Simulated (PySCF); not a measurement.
Gas-phase reaction: SiH4 ⇌ SiH3 + H

Method: PySCF energies (xtb for GFN2) plus ideal-gas RRHO corrections (1 bar). Table values come from the NASA 1993 polynomials. After a fit of one offset per element over all species, the range-separated, M06-2X, PBE0/def2-QZVP and CCSD(T)/def2-TZVPP enthalpies, where run, lie to one side of the table for SiH3 (-20 kJ/mol): a fault of the table's entry, another state or a shared error of the levels is possible; this was not checked at source. † marks an energy on the PBE0/def2-TZVP geometry and frequencies; other levels use their own. CCSD(T) freezes the core. Open shells (unrestricted): SiH3 (multiplicity 2), H (multiplicity 2); the rest are closed-shell singlets. GFN2 has no spin-polarisation term. B3LYP is the form with VWN-RPA correlation. For this reaction the table lies outside the span of B3LYP, CCSD(T), M06-2X, MP2, PBE0, r2SCAN, ωB97M-V, ωB97X-V in their largest bases here; which side is off was not settled. CCSD(T) isn't extrapolated to the basis-set limit; its ΔH°(298 K) is 366.2 kJ in def2-SVP and 379.2 kJ in def2-TZVPP. The harmonic model lacks anharmonicity and excited electronic states, which grow with temperature; levels with a mode under 35 cm⁻¹ are left out. The table's entry may be an old estimate for SiH3 (not checked at source).

ΔH° and ΔS° at 298 K: table 393 kJ, 127 J/K; B3LYP/def2-TZVP† 378 kJ, 127 J/K; CCSD(T)/def2-SVP† 366 kJ, 127 J/K; GFN2-xTB 455 kJ, 128 J/K.

### Question
With the heat capacities included, give log10 K at 500, 800, 1000, 1200, 2500 K for each.

### Answer
```json
[
 {"T (K)": "500", "table": "-34.4", "B3LYP/def2-TZVP†": "-32.8", "CCSD(T)/def2-SVP†": "-31.5", "GFN2-xTB": "-40.8"},
 {"T (K)": "800", "table": "-18.8", "B3LYP/def2-TZVP†": "-17.8", "CCSD(T)/def2-SVP†": "-17.0", "GFN2-xTB": "-22.8"},
 {"T (K)": "1000", "table": "-13.6", "B3LYP/def2-TZVP†": "-12.8", "CCSD(T)/def2-SVP†": "-12.1", "GFN2-xTB": "-16.8"},
 {"T (K)": "1200", "table": "-10.1", "B3LYP/def2-TZVP†": "-9.4", "CCSD(T)/def2-SVP†": "-8.9", "GFN2-xTB": "-12.8"},
 {"T (K)": "2500", "table": "-1.0", "B3LYP/def2-TZVP†": "-0.7", "CCSD(T)/def2-SVP†": "-0.5", "GFN2-xTB": "-2.3"}
]
```
Ten kJ in ΔG° is worth 1.04 decades in K at 500 K and 0.21 at 2500 K. Holding ΔH° and ΔS° at their 298 K values would give -1.6 (table), -1.3 (B3LYP/def2-TZVP†), -1.0 (CCSD(T)/def2-SVP†) at 2500 K.
